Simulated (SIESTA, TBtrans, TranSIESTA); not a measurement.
# Two semicore zetas against a PBE, DZP reference: atomic chains with a guest or a stretched bond

How far does the conductance move between the reference level (PBE, DZP, open boundaries) and two semicore zetas, and what does the change save or cost?

**Method.** SIESTA 5.4.2 with TranSIESTA and TBtrans: numerical atomic orbitals, PseudoDojo norm-conserving files converted to PSML, energy shift 0.01 Ry unless named, half-infinite leads by self-energies, 300 K. The conductance is the thermal mean of T(E) in units of G0 = 2e²/h for one cell. Reference: PBE, DZP, open boundaries. Compared level: DZP with a second orbital on the semicore s and p shells. Both levels of a row ran on one geometry, relaxed or as built as listed.

The runs side by side:

```tsv
row	junction	relaxed	channels of the lead, reference	G (G0), reference	G (G0), two semicore zetas	ratio	r.m.s. difference of T(E), ±0.6 eV	core-min, reference	core-min, two semicore zetas
1	2 Zr atoms in a Sn chain	no	3.00	2.69	2.68	0.996	0.021	1.8	1.9
2	Ga chain with one Ti atom in line	no	3.00	2.33	2.34	1.00	0.022	2.7	2.5
3	Pb chain with one Pt atom in line	no	3.00	2.22	2.22	1.00	0.015	2.7	3.1
4	C2 chain between two Cr chains	yes	2.00	1.06	1.07	1.01	0.092	4.2	4.9
5	2 Ag atoms in an Au chain	yes	1.00	0.998	1.01	1.01	0.014	1.8	2.0
6	Ru chain with one bond drawn out by 1.4 Å	no	6.00	0.989	0.999	1.01	0.010	2.3	2.7
7	C6 chain between two Fe chains	no	2.50	0.755	0.754	0.999	0.028	3.5	5.2
8	Ag chain with a C atom bridging one bond	yes	1.00	0.732	0.741	1.01	0.019	1.6	1.5
```

**Answer.** 8 of the 8 junctions come within 10 % of PBE with DZP, and 8 within a factor of 2. The geometric mean of the ratios, exp of the mean of their logarithms, is exp(0.005) = 1.01; ratios over 1.02: 0, under 0.98: 0; without the row that departs most the mean is 1.00. The largest departure in the logarithm is row 8 (Ag chain with a C atom bridging one bond), a ratio of 1.01. The cost is 0.92 to 1.5 times that of the reference, 1.1 at the median. DZP stays within 10 % of it on these junctions.

Caveats: DZP is a reference here, not the truth: the basis is incomplete, most of all across vacuum, semilocal functionals misplace levels, and spin-orbit coupling is left out. Rows 4 and 7 are spin-polarised from a ferromagnetic start (T and channels are means of the spins), the others not, though low-coordinated Pt, Ru, Ti and Zr can carry moments. Lone O2, N, B, C or O guests can be open-shell. Times come from shared hosts. Of the 420 sessions of this class, the number left out whole is 136, for an early edition of the runs, faulty files, no convergence, a gapped lead or one at a band edge, G over 15 % from T(E_F), a Fermi level near vacuum, forces over 9 eV/Å or a relaxation far from its end, over 0.1 electron out of balance, couplings past the next layer or a poor join to the electrodes, a rerun that disagreed, or no guest. 63 sessions, partly the same, have records that are kept apart from joined tables.

Measured cost of this study's runs, whether or not they are used above (basis DZP), on shared hosts:

| program | run | level | formula | atoms | k-mesh | transverse mesh | hardware | runs | wall time |
| --- | --- | --- | --- | --- | --- | --- | --- | --- | --- |
| SIESTA | SCF | PBE | various | 3 to 4 | 1×1×2 | 1×1 | 2 MPI ranks of Arm Neoverse V2 | 10 | 4.5 to 8 s each |
| TranSIESTA | SCF | PBE | various | 11 to 12 | 1×1×2 | 1×1 | 2 MPI ranks of Arm Neoverse V2 | 10 | 38 to 82 s each |
| TBtrans | transmission | PBE | various | 11 to 12 | 1×1×2 | 1×1 | 2 MPI ranks of Arm Neoverse V2 | 10 | 2.2 to 7.1 s each |
| SIESTA | relaxation | PBE, spin-polarised | Cr6C | 14 | 1×1×3 | – | 4 MPI ranks of Arm Neoverse V1 | 1 | 2.2 min |
| SIESTA | SCF | PBE, spin-polarised | Cr; Fe | 4 | 1×1×2 | 1×1 | 4 MPI ranks of Arm Neoverse V1 | 4 | 4.8 to 7.3 s each |
| TranSIESTA | SCF | PBE, spin-polarised | Cr6C; Fe2C | 14 to 18 | 1×1×2 | 1×1 | 4 MPI ranks of Arm Neoverse V1 | 4 | 42 to 65 s each |
| TBtrans | transmission | PBE, spin-polarised | Cr6C; Fe2C | 14 to 18 | 1×1×2 | 1×1 | 4 MPI ranks of Arm Neoverse V1 | 4 | 5.5 to 9 s each |
| SIESTA | relaxation | PBE | AgAu5 | 12 | 1×1×3 | – | 4 MPI ranks of Arm Neoverse V2 | 1 | 23 s |
| SIESTA | SCF | PBE | Au | 3 | 1×1×2 | 1×1 | 4 MPI ranks of Arm Neoverse V2 | 2 | 3.5 to 3.8 s each |
| TranSIESTA | SCF | PBE | AgAu5 | 12 | 1×1×2 | 1×1 | 4 MPI ranks of Arm Neoverse V2 | 2 | 22 to 24 s each |
| TBtrans | transmission | PBE | AgAu5 | 12 | 1×1×2 | 1×1 | 4 MPI ranks of Arm Neoverse V2 | 2 | 1.5 to 2 s each |
| SIESTA | relaxation | PBE | Ag10C | 11 | 1×1×4 | – | 2 MPI ranks of Arm Neoverse V2 | 1 | 6.8 min |

Each time is that of one step. Some steps read the files of earlier runs, which need not all be listed here.

[Logs are printed without paths, hosts, clocks, repeated set-up lines and the standing remarks that a program may print on its own settings, such as how far it seeks lower states.]
